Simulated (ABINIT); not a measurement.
**A self-consistent single point of PbS (Fm-3m, 2 atoms in the cell) with ABINIT**

Computed with PBE, norm-conserving pseudopotentials (PseudoDojo nc-sr-05 PBE standard) (plane waves; ABINIT).

Input:

```
# PbS, PseudoDojo nc-sr-05 PBE standard
pp_dirpath "./"
pseudos "Pb.upf, S.upf"
acell 3*1.0
rprim
         0.0000000000    5.6366202825    5.6366202825
         5.6366202825    0.0000000000    5.6366202825
         5.6366202825    5.6366202825    0.0000000000
natom 2
ntypat 2
znucl 82 16
typat 1 2
xred
         0.0000000000    0.0000000000    0.0000000000
         0.5000000000    0.5000000000    0.5000000000
ecut 31
ixc 11
occopt 3
tsmear 0.02 eV
nband 15
kptopt 1
ngkpt 8 8 8
nshiftk 1
shiftk 0.5 0.5 0.5
chksymbreak 0
nstep 80
tolvrs 1.0e-12
prtwf 0
prtden 0
```

Output (repeated stretches shortened):

```
 Symmetries : space group Fm -3 m (#225); Bravais cF (face-center cubic)

 -outvars: echo values of preprocessed input variables --------
            acell      1.0000000000E+00  1.0000000000E+00  1.0000000000E+00 Bohr
      chksymbreak           0
             ecut      3.10000000E+01 Hartree
              ixc          11
         kptrlatt        8    0    0      0    8    0      0    0    8
          kptrlen      6.37710788E+01
            natom           2
            nband          15
            ngfft          40      40      40
             nkpt          60
            nstep          80
             nsym          48
           ntypat           2
           occopt           3
            rprim      0.0000000000E+00  5.6366202825E+00  5.6366202825E+00
                       5.6366202825E+00  0.0000000000E+00  5.6366202825E+00
                       5.6366202825E+00  5.6366202825E+00  0.0000000000E+00
           shiftk      5.00000000E-01  5.00000000E-01  5.00000000E-01
          spgroup         225
           tolvrs      1.00000000E-12
           tsmear      7.34986508E-04 Hartree
            typat      1  2
             xred      0.0000000000E+00  0.0000000000E+00  0.0000000000E+00
                       5.0000000000E-01  5.0000000000E-01  5.0000000000E-01
            znucl       82.00000   16.00000

== DATASET  1 ==================================================================

 Exchange-correlation functional for the present dataset will be:
  GGA: Perdew-Burke-Ernzerhof functional - ixc=11
 Citation for XC functional:
  J.P.Perdew, K.Burke, M.Ernzerhof, PRL 77, 3865 (1996)

 Real(R)+Recip(G) space primitive vectors, cartesian coordinates (Bohr,Bohr^-1):
 R(1)=  0.0000000  5.6366203  5.6366203  G(1)= -0.0887056  0.0887056  0.0887056
 R(2)=  5.6366203  0.0000000  5.6366203  G(2)=  0.0887056 -0.0887056  0.0887056
 R(3)=  5.6366203  5.6366203  0.0000000  G(3)=  0.0887056  0.0887056 -0.0887056
 Unit cell volume ucvol=  3.5816763E+02 bohr^3
 Angles (23,13,12)=  6.00000000E+01  6.00000000E+01  6.00000000E+01 degrees

 getcut: wavevector=  0.0000  0.0000  0.0000  ngfft=  40  40  40
         ecut(hartree)=     31.000   => boxcut(ratio)=   2.00207

12 -101130 3 -1 1692                          pspcod,pspxc,lmax,lloc,mmax
     nproj     3     2     2     1

12 -101130 2 -1 1148                          pspcod,pspxc,lmax,lloc,mmax
     nproj     2     2     2     0

   9.14056599E+02                                ecore*ucvol(ha*bohr**3)

_setup2: Arith. and geom. avg. npw (full set) are    2953.027    2953.010

--- !BeginCycle
solver: {iscf: 7, nstep: 80, nline: 4, wfoptalg: 0, }
tolerances: {tolvrs: 1.00E-12, }
...

     iter   Etot(hartree)      deltaE(h)  residm     vres2
 ETOT  1  -80.656290194928    -8.066E+01 3.756E-01 1.757E+02
 ETOT  2  -80.919228651435    -2.629E-01 1.685E-02 4.656E+01
 ETOT  3  -80.928458073547    -9.229E-03 2.211E-02 7.766E-01
 ETOT  4  -80.928510764698    -5.269E-05 4.140E-03 4.331E-02
 ETOT  5  -80.928517874332    -7.110E-06 4.844E-03 1.998E-02
 ETOT  6  -80.928520052704    -2.178E-06 4.133E-03 3.699E-04
 ETOT  7  -80.928520078213    -2.551E-08 2.389E-03 4.987E-06
 ETOT  8  -80.928520078824    -6.113E-10 1.682E-03 3.348E-08
 ETOT  9  -80.928520078823     9.379E-13 9.229E-04 3.478E-10
 ETOT 10  -80.928520078829    -6.324E-12 1.195E-03 1.738E-11
 ETOT 11  -80.928520078825     4.292E-12 6.234E-04 6.723E-14

 At SCF step   11       vres2   =  6.72E-14 < tolvrs=  1.00E-12 =>converged.

 Cartesian components of stress tensor (hartree/bohr^3)
  sigma(1 1)= -3.72966443E-05  sigma(3 2)=  0.00000000E+00
  sigma(2 2)= -3.72966443E-05  sigma(3 1)=  0.00000000E+00
  sigma(3 3)= -3.72966443E-05  sigma(2 1)=  0.00000000E+00

 ----iterations are completed or convergence reached----

 reduced coordinates (array xred) for    2 atoms
       0.000000000000      0.000000000000      0.000000000000
       0.500000000000      0.500000000000      0.500000000000
 cartesian forces (eV/Angstrom) at end:
    1     -0.00000000000000    -0.00000000000000    -0.00000000000000
    2     -0.00000000000000    -0.00000000000000    -0.00000000000000
 frms,max,avg= 0.0000000E+00 0.0000000E+00   0.000E+00  0.000E+00  0.000E+00 e/A
 length scales=  1.000000000000  1.000000000000  1.000000000000 bohr
              =  0.529177208590  0.529177208590  0.529177208590 angstroms
 Fermi (or HOMO) energy (hartree) =   0.19059   Average Vxc (hartree)=  -0.36102
 Eigenvalues (hartree) for nkpt=  60  k points:
 kpt#   1, nband= 15, wtk=  0.00391, kpt=  0.0625  0.0625  0.0625 (reduced coord)
  -0.43394   -0.43391   -0.43391   -0.43326   -0.43326   -0.31010   -0.04471    0.10638
   0.10638    0.10920    0.35746    0.36351    0.36351    0.43112    0.43480
      occupation numbers for kpt#   1
   2.00000    2.00000    2.00000    2.00000    2.00000    2.00000    2.00000    2.00000
   2.00000    2.00000    0.00000    0.00000    0.00000    0.00000    0.00000
 prteigrs : prtvol=0 or 1, do not print more k-points.

--- !EnergyTerms
comment             : Components of total free energy in Hartree
kinetic             :  3.84384990809633E+01
hartree             :  1.53467834750566E+01
xc                  : -2.26536720369098E+01
Ewald energy        : -5.52974594421234E+01
psp_core            :  2.55203575947799E+00
local_psp           : -5.05382309887002E+01
non_local_psp       : -8.77647592658945E+00
internal            : -8.09285200788248E+01
'-kT*entropy'       : -1.07210036546349E-13
total_energy        : -8.09285200788250E+01
total_energy_eV     : -2.20217702508662E+03
band_energy         : -4.53629216133652E+00
...

-Cartesian components of stress tensor (GPa)         [Pressure=  1.0973E+00 GPa]
- sigma(1 1)= -1.09730497E+00  sigma(3 2)=  0.00000000E+00
- sigma(2 2)= -1.09730497E+00  sigma(3 1)=  0.00000000E+00
- sigma(3 3)= -1.09730497E+00  sigma(2 1)=  0.00000000E+00

 Calculation completed.
```

The run converged in 11 iterations.

The starting cell has typed, rounded lattice constants, without a prior relaxation at this level. Its lattice was rescaled by a random factor within 2.5 % of one.

Cost on one core of a shared machine: roughly 3 min.
